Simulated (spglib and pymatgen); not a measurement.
Space group Immm (No. 71); a = 4.268 Å, b = 4.298 Å, c = 25.509 Å, α = β = γ = 90.00°

```csv
atom,site,symmetry,x,y,z
Ca,2a,mmm,0.0000,0.0000,0.0000
Ca,4j,mm2,0.5000,0.0000,0.1458
Ga,4i,mm2,0.0000,0.0000,0.2504
Ga,4i,mm2,0.0000,0.0000,0.4517
Ga,4j,mm2,0.0000,0.5000,0.0946
Ga,4j,mm2,0.0000,0.5000,0.1910
```

Problem. List all atoms of the conventional cell.

Solution. 22 atoms, in fractional coordinates:

```csv
atom,x,y,z
Ca,0.0000,0.0000,0.0000
Ca,0.5000,0.5000,0.5000
Ca,0.0000,0.5000,0.3542
Ca,0.0000,0.5000,0.6458
Ca,0.5000,0.0000,0.1458
Ca,0.5000,0.0000,0.8542
Ga,0.0000,0.0000,0.2504
Ga,0.0000,0.0000,0.7496
Ga,0.5000,0.5000,0.2496
Ga,0.5000,0.5000,0.7504
Ga,0.0000,0.0000,0.4517
Ga,0.0000,0.0000,0.5483
Ga,0.5000,0.5000,0.0483
Ga,0.5000,0.5000,0.9517
Ga,0.0000,0.5000,0.0946
Ga,0.0000,0.5000,0.9054
Ga,0.5000,0.0000,0.4054
Ga,0.5000,0.0000,0.5946
Ga,0.0000,0.5000,0.1910
Ga,0.0000,0.5000,0.8090
Ga,0.5000,0.0000,0.3090
Ga,0.5000,0.0000,0.6910
```

Structure: Materials Project mp-12611, relaxed with DFT. Analysis: spglib and pymatgen, 0.01 Å.
